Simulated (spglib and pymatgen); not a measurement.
Space group P6₃/mmc (No. 194); a = b = 3.2464 Å, c = 9.0109 Å, α = β = 90.00°, γ = 120.00°

```json
[
 {"atom": "Sc", "site": "2a", "symmetry": "-3m.", "x": "0.0000", "y": "0.0000", "z": "0.0000"},
 {"atom": "Cr", "site": "2c", "symmetry": "-6m2", "x": "0.3333", "y": "0.6667", "z": "0.2500"},
 {"atom": "C", "site": "4f", "symmetry": "3m.", "x": "0.6667", "y": "0.3333", "z": "0.1657"}
]
```

Question: Generate every atomic position in the conventional cell.

Answer: 8 atoms, in fractional coordinates:

| atom | x | y | z |
|---|---|---|---|
| Sc | 0.0000 | 0.0000 | 0.0000 |
| Sc | 0.0000 | 0.0000 | 0.5000 |
| Cr | 0.3333 | 0.6667 | 0.2500 |
| Cr | 0.6667 | 0.3333 | 0.7500 |
| C | 0.3333 | 0.6667 | 0.6657 |
| C | 0.3333 | 0.6667 | 0.8343 |
| C | 0.6667 | 0.3333 | 0.1657 |
| C | 0.6667 | 0.3333 | 0.3343 |

The structure is the DFT-relaxed one (GGA, GGA+U or r2SCAN) of Materials Project entry mp-4992. (spglib and pymatgen; tolerance 0.01 Å.)
